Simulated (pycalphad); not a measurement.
Source of the numbers: pycalphad with the COST 507 light-alloy database (1999); pressure 1 atm. The database dates from 1999; later assessments differ in places, in temperatures and in the compounds included. Phase fractions are per mole of atoms.

Task: Give the equilibrium state of Ti-0.6527Fe (wt.%) at 827 °C.

Result: 
```
T = 1100.00 K, P = 101325 Pa, N = 1 mol of atoms
G = -51855 J/mol, H = 24870 J/mol, S = 69.75 J/(mol K)  (SER reference)
chemical potentials (J/mol): Ti -51490, Fe -116557
phase             fraction      x(Ti)      x(Fe)
HCP_A3              0.7535     0.9996   0.000385
BCC_A2              0.2465     0.9785     0.0215
```

Task: Give the equilibrium state of Ti-0.6527Fe (wt.%) at 1652 °C.

Result: 
```
T = 1925.00 K, P = 101325 Pa, N = 1 mol of atoms
G = -119548 J/mol, H = 61016 J/mol, S = 93.80 J/(mol K)  (SER reference)
chemical potentials (J/mol): Ti -118874, Fe -239311
phase             fraction      x(Ti)      x(Fe)
BCC_A2              0.5678     0.9974     0.0026
LIQUID              0.4322     0.9904     0.0096
```

BCC_A2 is bcc; HCP_A3 is hcp.
